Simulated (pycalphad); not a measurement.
# Phase fractions of Al-5.937Cu (wt.%)

Computed with pycalphad from the COST 507 light-alloy database (1999), at 1 atm. These are 1990s assessments: newer ones move some temperatures and phases. Phase fractions are per mole of atoms. Diffusion is slow at the low end, where real alloys seldom reach equilibrium.

```
T (K)  LIQUID  FCC_A1  ALCU_THETA
-----  ------  ------  ----------
920     1.000       -           -
880     0.211   0.789           -
840     0.056   0.944           -
780         -   0.971       0.029
740         -   0.955       0.045
700         -   0.944       0.056
660         -   0.936       0.064
620         -   0.931       0.069
580         -   0.927       0.073
540         -   0.925       0.075
500         -   0.923       0.077
460         -   0.923       0.077
420         -   0.922       0.078
```

Database names, with the compositions (at.%) that they take in these runs: ALCU_THETA: Al 67 Cu 32. FCC_A1 is fcc.
